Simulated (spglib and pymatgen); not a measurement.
Film: Na3PS4, P-42₁c (No. 114), a = b = 6.9237 Å, c = 7.0771 Å, α = β = γ = 90.00°.

Substrate: CaF2, Fm-3m (No. 225), a = b = c = 5.5160 Å, α = β = γ = 90.00°; face (110).

**Question.** Find a small coincidence cell for low-index faces of Na3PS4 on CaF2 (110), and its misfit.

**Answer.** One answer among several that fit: lattice matching after Zur and McGill, cells up to 250 Å², about 3 % in length and 1 % in angle, strain as put on the film; geometry alone, chemistry at the interface ignored.

```tsv
film face	film meshes	substrate meshes	area (Å²)	side 1 (Å)	side 2 (Å)	angle (°)	strain 1 (%)	strain 2 (%)
(001)	none	–	–	–	–	–	–	–
(100)	4	9	193.6	6.76	28.66	90.0	-2.4	+1.2
(110)	none	–	–	–	–	–	–	–
(101)	none	–	–	–	–	–	–	–
```

CaF2: Structure: Materials Project mp-2741, relaxed with DFT.

Structure: Materials Project mp-28782, relaxed with DFT. By spglib and pymatgen, symprec 0.01 Å.
